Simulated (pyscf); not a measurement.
Optimised with ωB97X-D3(BJ)/def2-SVP in PySCF.

What is the homolytic dissociation enthalpy (298 K, ωB97M-D3(BJ)/def2-TZVP) of the C–O bond of `[OH][C]([F])([F])[Si]([F])([F])[F]`, to OH• + F–C•(F)–Si(F)(F)–F?

C–O to OH• + F–C•(F)–Si(F)(F)–F: 101.5 kcal/mol. The 7 functionals that were run give +96.9 (B3LYP-D3(BJ)) to +103.8 kcal/mol (M06-2X). HO–C(F)(F)–Si(F)(F)–F lies 32.3 kcal/mol over its isomer F–CH(F)–O–Si(F)(F)–F, and others may lie lower still (electronic energy, ωB97M-D3(BJ)). Other isomers of F–C•(F)–Si(F)(F)–F were not searched in full and may lie lower. Left out: the spin-orbit lowering of OH.
